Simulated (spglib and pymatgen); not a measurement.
**La5Cu4As4(ClO2)2 structure problem**

Space group I4/mmm (No. 139); a = 4.1318 Å, b = 4.1318 Å, c = 42.0114 Å, α = 90.00°, β = 90.00°, γ = 90.00°

```tsv
atom	site	symmetry	x	y	z
La	4e	4mm	0.0000	0.0000	0.3614
La	4e	4mm	0.0000	0.0000	0.1959
La	2a	4/mmm	0.0000	0.0000	0.0000
Cu	8g	2mm.	0.0000	0.5000	0.0645
As	4e	4mm	0.0000	0.0000	0.4697
As	4e	4mm	0.0000	0.0000	0.0959
Cl	4e	4mm	0.0000	0.0000	0.2716
O	8g	2mm.	0.0000	0.5000	0.1672
```

Problem. List the strongest reflections for neutron radiation (λ = 1.5401 Å).

Solution. Simulated powder pattern, neutron, λ = 1.5401 Å (kinematic, ideal powder, no thermal factors, coherent scattering alone; the 30 strongest lines at most, above 1 %, up to 2θ = 90°):

```json
[
 {"2θ (°)": "16.86", "I/Imax (%)": "10", "hkl": "(008)"},
 {"2θ (°)": "30.56", "I/Imax (%)": "10", "hkl": "(110)"},
 {"2θ (°)": "31.75", "I/Imax (%)": "11", "hkl": "(114)"},
 {"2θ (°)": "31.87", "I/Imax (%)": "93", "hkl": "(1 0 11)"},
 {"2θ (°)": "35.11", "I/Imax (%)": "54", "hkl": "(118)"},
 {"2θ (°)": "35.22", "I/Imax (%)": "6.6", "hkl": "(1 0 13)"},
 {"2θ (°)": "37.45", "I/Imax (%)": "28", "hkl": "(1 1 10)"},
 {"2θ (°)": "38.80", "I/Imax (%)": "8.8", "hkl": "(1 0 15)"},
 {"2θ (°)": "40.16", "I/Imax (%)": "19", "hkl": "(1 1 12)"},
 {"2θ (°)": "43.77", "I/Imax (%)": "100", "hkl": "(200)"},
 {"2θ (°)": "46.45", "I/Imax (%)": "11", "hkl": "(1 1 16)"},
 {"2θ (°)": "46.53", "I/Imax (%)": "18", "hkl": "(1 0 19)"},
 {"2θ (°)": "49.96", "I/Imax (%)": "33", "hkl": "(1 1 18)"},
 {"2θ (°)": "55.16", "I/Imax (%)": "71", "hkl": "(2 1 11)"},
 {"2θ (°)": "57.60", "I/Imax (%)": "38", "hkl": "(1 1 22)"},
 {"2θ (°)": "59.90", "I/Imax (%)": "8.5", "hkl": "(2 1 15)"},
 {"2θ (°)": "63.63", "I/Imax (%)": "55", "hkl": "(220)"},
 {"2θ (°)": "65.79", "I/Imax (%)": "20", "hkl": "(2 1 19)"},
 {"2θ (°)": "65.99", "I/Imax (%)": "9.9", "hkl": "(1 1 26)"},
 {"2θ (°)": "66.72", "I/Imax (%)": "16", "hkl": "(0 0 30)"},
 {"2θ (°)": "72.93", "I/Imax (%)": "24", "hkl": "(3 0 11)"},
 {"2θ (°)": "74.79", "I/Imax (%)": "32", "hkl": "(318)"},
 {"2θ (°)": "76.23", "I/Imax (%)": "18", "hkl": "(3 1 10)"},
 {"2θ (°)": "76.54", "I/Imax (%)": "8.4", "hkl": "(2 1 25)"},
 {"2θ (°)": "77.96", "I/Imax (%)": "13", "hkl": "(3 1 12)"},
 {"2θ (°)": "82.34", "I/Imax (%)": "9.2", "hkl": "(3 1 16)"},
 {"2θ (°)": "82.40", "I/Imax (%)": "7.7", "hkl": "(3 0 19)"},
 {"2θ (°)": "83.26", "I/Imax (%)": "50", "hkl": "(2 0 30)"},
 {"2θ (°)": "84.98", "I/Imax (%)": "32", "hkl": "(3 1 18)+(2 1 29)"},
 {"2θ (°)": "89.11", "I/Imax (%)": "38", "hkl": "(3 2 11)"}
]
```

Coordinates from mp-1188264 of the Materials Project (computed, not measured). Worked out with spglib and pymatgen to 0.01 Å.
